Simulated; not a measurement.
Space group P6₃/mmc (No. 194); a = 3.3329 Å, b = 3.3329 Å, c = 5.9657 Å, α = 90.00°, β = 90.00°, γ = 120.00°

| atom | site | symmetry | x | y | z |
|---|---|---|---|---|---|
| Ru | 2a | -3m. | 0.0000 | 0.0000 | 0.0000 |
| Si | 2c | -6m2 | 0.3333 | 0.6667 | 0.2500 |

Q: Do the factor-group analysis of the Γ-point phonons.

A: Point group 6/mmm, 4 atoms in the primitive cell, 12 modes. Γ = B1g + E2g + 2A2u + B2u + 2E1u + E2u. Acoustic: A2u + E1u. IR active: A2u + E1u. Raman active: E2g. Silent: B1g + B2u + E2u. (Labels as in phonopy's character tables, standard setting.)

The structure was relaxed: PBE, not spin-polarised, no dispersion term. This is a model phase: the elements were set into a structure type, and it need not exist. Worked out with spglib and pymatgen to 0.01 Å.
